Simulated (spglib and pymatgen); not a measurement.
## YGeRh: a form to analyse

```cif
data_Ge4Rh4Y4
_chemical_formula_sum 'Y4 Ge4 Rh4'
_space_group_name_H-M_alt 'Pnma'
_space_group_IT_number 62
_space_group_name_Hall '-P 2ac 2n'
_cell_length_a 6.92236
_cell_length_b 4.29393
_cell_length_c 7.56255
_cell_angle_alpha 90.000
_cell_angle_beta 90.000
_cell_angle_gamma 90.000
loop_
_space_group_symop_operation_xyz
  'x, y, z'
  '-x, -y, -z'
  '-x+1/2, -y, z+1/2'
  'x+1/2, y, -z+1/2'
  'x+1/2, -y+1/2, -z+1/2'
  '-x+1/2, y+1/2, z+1/2'
  '-x, y+1/2, -z'
  'x, -y+1/2, z'
loop_
_atom_site_label
_atom_site_type_symbol
_atom_site_symmetry_multiplicity
_atom_site_Wyckoff_symbol
_atom_site_fract_x
_atom_site_fract_y
_atom_site_fract_z
_atom_site_occupancy
Y1 Y 4 c 0.00287 0.25000 0.19556 1
Ge1 Ge 4 c 0.20962 0.75000 0.39537 1
Rh1 Rh 4 c 0.15480 0.25000 0.56743 1
```

Problem. Compute the powder pattern for Cu Kα radiation (λ = 1.54184 Å).

Solution. Simulated powder pattern, Cu Kα, λ = 1.54184 Å (kinematic, ideal powder, no thermal factors, no anomalous dispersion; the 30 strongest lines at most, above 1 %, up to 2θ = 90°):

| 2θ (°) | d (Å) | I/Imax (%) | hkl |
|---|---|---|---|
| 17.37 | 5.106 | 23 | (101) |
| 27.13 | 3.286 | 5.0 | (111) |
| 33.25 | 2.695 | 13 | (210) |
| 34.15 | 2.626 | 80 | (112) |
| 35.15 | 2.553 | 32 | (202) |
| 35.36 | 2.538 | 100 | (211) |
| 37.99 | 2.369 | 16 | (103) |
| 40.89 | 2.207 | 46 | (301) |
| 41.13 | 2.194 | 9.4 | (212) |
| 41.54 | 2.174 | 75 | (013) |
| 42.09 | 2.147 | 57 | (020) |
| 43.64 | 2.074 | 8.6 | (113) |
| 44.46 | 2.038 | 5.0 | (203) |
| 46.08 | 1.970 | 6.4 | (302) |
| 46.25 | 1.963 | 9.2 | (311) |
| 51.01 | 1.790 | 8.5 | (312) |
| 55.96 | 1.643 | 16 | (222) |
| 57.98 | 1.591 | 8.9 | (123) |
| 58.67 | 1.574 | 6.9 | (402) |
| 58.81 | 1.570 | 9.5 | (411) |
| 60.13 | 1.539 | 28 | (321) |
| 62.90 | 1.478 | 8.8 | (105) |
| 67.68 | 1.384 | 34 | (314) |
| 71.83 | 1.314 | 8.7 | (132) |
| 72.55 | 1.303 | 12 | (231) |
| 72.87 | 1.298 | 7.6 | (511) |
| 74.80 | 1.269 | 6.6 | (422) |
| 76.54 | 1.245 | 12 | (033) |
| 76.57 | 1.244 | 9.7 | (512) |
| 78.59 | 1.217 | 9.2 | (125) |

Coordinates from mp-1095465 of the Materials Project (computed, not measured). Worked out with spglib and pymatgen to 0.01 Å.
